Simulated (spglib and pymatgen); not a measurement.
A powder of HfCuGe₂ is tetragonal.

Simulated powder pattern, Cu Kα, λ = 1.54184 Å (kinematic, ideal powder, no thermal factors, no anomalous dispersion; the 18 strongest lines at most, above 1 %, up to 2θ = 90°):

```
2θ (°)  I/Imax (%)
------  ----------
19.56          5.5
25.62           27
30.86           12
33.67          6.8
38.16           22
39.24          100
39.73           15
46.75          7.7
48.35           33
55.51          7.3
56.27           13
63.21           10
64.30           15
70.79           10
71.78          6.6
77.30           10
84.05           22
84.37          6.8
```

### Question
Index the lines and give the lattice centring and cell parameters.

### Answer
Centring P, a = 3.765 Å, b = 3.765 Å, c = 9.075 Å, α = 90.00°, β = 90.00°, γ = 90.00°. Lines: 19.56° (002), 25.62° (101), 30.86° (102), 33.67° (110), 38.16° (103), 39.24° (112), 39.73° (004), 46.75° (104), 48.35° (200), 55.51° (211), 56.27° (105), 63.21° (213), 64.30° (204), 70.79° (220), 71.78° (116), 77.30° (215), 84.05° (312), 84.37° (224). The structure behind the pattern has space group P4/nmm, origin choice 1 (No. 129); the lines alone need not fix it.

Coordinates from mp-1080469 of the Materials Project (computed, not measured). By spglib and pymatgen, symprec 0.01 Å.
